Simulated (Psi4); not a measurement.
Two rigid molecules brought together: H4Si2 ··· H3N (SMILES [SiH2]=[SiH2] and N). Monomers: optimised at B3LYP-D3(BJ) (def2-TZVP), held rigid. Orientation: lowest of the rigid-body minima from ten starts at GFN2-xTB. Only R, the distance of the centres of mass, is varied, so the lowest point isn't the relaxed dimer.

Computed with SAPT0/jun-cc-pVDZ, frozen core (Psi4).

Components in kJ/mol:

| R / Å | electrostatics | exchange | induction | dispersion | total |
|---|---|---|---|---|---|
| 3.13 | -39.89 | 92.43 | -6.01 | -17.08 | 29.46 |
| 3.39 | -21.57 | 49.97 | -2.94 | -11.16 | 14.30 |
| 3.55 | -14.85 | 34.08 | -1.92 | -8.63 | 8.69 |
| 3.77 | -8.97 | 20.04 | -1.09 | -6.10 | 3.89 |
| 3.95 | -6.01 | 12.92 | -0.69 | -4.62 | 1.60 |
| 4.22 | -3.39 | 6.64 | -0.36 | -3.08 | -0.20 |
| 4.59 | -1.69 | 2.63 | -0.17 | -1.82 | -1.05 |
| 5.07 | -0.86 | 0.77 | -0.07 | -0.97 | -1.13 |
| 5.78 | -0.46 | 0.12 | -0.03 | -0.42 | -0.79 |
| 6.77 | -0.27 | 0.01 | -0.01 | -0.15 | -0.43 |
| 8.05 | -0.15 | 0.00 | -0.01 | -0.05 | -0.21 |
